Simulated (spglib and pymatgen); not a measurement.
The cell below is in an arbitrary setting: basis, origin, orientation and order of atoms are not standard.

```yaml
crystal:
  lattice:
    - [-1.85100, -2.35798, 7.82783]
    - [5.59508, -1.79231, 0.78314]
    - [4.44978, 2.98183, -2.53748]
  atoms:
    - { symbol: Fe, position: [0.41130, 0.70676, 0.44706] }
    - { symbol: Fe, position: [0.41130, 0.20676, 0.44706] }
    - { symbol: Fe, position: [0.91130, 0.20676, 0.94706] }
    - { symbol: Fe, position: [0.41130, 0.70676, 0.94706] }
    - { symbol: Ge, position: [0.78630, 0.95676, 0.44706] }
    - { symbol: Ge, position: [0.03630, 0.45676, 0.44706] }
    - { symbol: O, position: [0.66823, 0.70214, 0.95630] }
    - { symbol: O, position: [0.15899, 0.70214, 0.44706] }
    - { symbol: O, position: [0.66361, 0.20214, 0.95630] }
    - { symbol: O, position: [0.66361, 0.20214, 0.44706] }
    - { symbol: O, position: [0.15899, 0.21138, 0.93782] }
    - { symbol: O, position: [0.66361, 0.71138, 0.44706] }
    - { symbol: O, position: [0.15437, 0.71138, 0.93782] }
    - { symbol: O, position: [0.15899, 0.21138, 0.44706] }
```

Determine the space group and list the independent atoms.

Cubic, point group m-3m, Pearson symbol cF56, spinel structure; the primitive cell holds 14 atoms. Sites, in one of the equivalent choices of origin:

Space group Fd-3m, origin choice 1 (No. 227); a = b = c = 8.3822 Å, α = β = γ = 90.00°

| atom | site | symmetry | x | y | z |
|---|---|---|---|---|---|
| Fe | 16c | .-3m | 0.1250 | 0.1250 | 0.1250 |
| Ge | 8b | -43m | 0.5000 | 0.5000 | 0.5000 |
| O | 32e | .3m | 0.3773 | 0.3773 | 0.3773 |

The structure is the DFT-relaxed one (GGA, GGA+U or r2SCAN) of Materials Project entry mp-22421. By spglib and pymatgen, symprec 0.01 Å.
